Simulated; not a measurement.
BeH4OSeSi, SMILES [SiH3][O][Be][SeH].

Geometry: PBE0-D3(BJ)/def2-SVP. The structure was generated by enumeration; whether it is a known compound was not checked. The values are those of a single conformer.

Two levels are set side by side: PBE/def2-SVPD and CAM-B3LYP/def2-SVPD. Energy differences of separate SCF runs at the same geometry; the states with an electron removed or added have multiplicity 2 and 2. Differences are taken from unrounded values.

```tsv
quantity	PBE
vertical ionisation energy (eV)	9.10
vertical singlet–triplet gap (eV)	4.74
```

**Question.** These are the PBE values. What does CAM-B3LYP give? (An estimate is asked for; the answer gives what the named calculation found.)

**Answer.** 
```json
[
 {"quantity": "vertical ionisation energy (eV)", "CAM-B3LYP": "9.54", "PBE minus CAM-B3LYP": "-0.43"},
 {"quantity": "vertical singlet–triplet gap (eV)", "CAM-B3LYP": "5.00", "PBE minus CAM-B3LYP": "-0.26"}
]
```
